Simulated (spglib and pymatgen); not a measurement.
**EuZn structure problem**

```cif
data_EuZn
_chemical_formula_sum 'Eu1 Zn1'
_space_group_name_H-M_alt 'Pm-3m'
_space_group_IT_number 221
_space_group_name_Hall '-P 4 2 3'
_cell_length_a 3.74120
_cell_length_b 3.74120
_cell_length_c 3.74120
_cell_angle_alpha 90.000
_cell_angle_beta 90.000
_cell_angle_gamma 90.000
loop_
_atom_site_label
_atom_site_type_symbol
_atom_site_symmetry_multiplicity
_atom_site_Wyckoff_symbol
_atom_site_fract_x
_atom_site_fract_y
_atom_site_fract_z
_atom_site_occupancy
Eu1 Eu 1 a 0.00000 0.00000 0.00000 1
Zn1 Zn 1 b 0.50000 0.50000 0.50000 1
```

Question: Compute the powder pattern for Cu Kα1 radiation (λ = 1.54056 Å).

Answer: Simulated powder pattern, Cu Kα1, λ = 1.54056 Å (kinematic, ideal powder, no thermal factors, no anomalous dispersion; the 30 strongest lines at most, above 1 %, up to 2θ = 90°):

| 2θ (°) | d (Å) | I/Imax (%) | hkl |
|---|---|---|---|
| 23.76 | 3.741 | 16 | (100) |
| 33.86 | 2.645 | 100 | (110) |
| 41.78 | 2.160 | 5.0 | (111) |
| 48.63 | 1.871 | 18 | (200) |
| 54.82 | 1.673 | 6.8 | (210) |
| 60.57 | 1.527 | 36 | (211) |
| 71.23 | 1.323 | 11 | (220) |
| 76.29 | 1.247 | 3.4 | (221)+(300) |
| 81.25 | 1.183 | 15 | (310) |
| 86.14 | 1.128 | 2.1 | (311) |

Coordinates from mp-1261 of the Materials Project (computed, not measured). Analysis: spglib and pymatgen, 0.01 Å.
